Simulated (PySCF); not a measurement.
AlF, neutral, multiplicity 1.

```xyz
2

Al     0.0000     0.0000    -0.6813
F      0.0000     0.0000     0.9840
```
Charge 0, spin multiplicity 1.

Coordinates come from a PBE0-D3(BJ)/def2-TZVPD optimisation.

Level of theory: B3LYP/pcSseg-2 in PySCF. Non-relativistic, no solvent.

Computed absolute GIAO shielding of each atom: isotropic value and principal components (ppm):
```tsv
atom	σ(iso)	σ11	σ22	σ33	span
Al1	546.0	422.6	422.6	792.7	370.1
F2	166.5	6.8	6.8	485.9	479.2
```
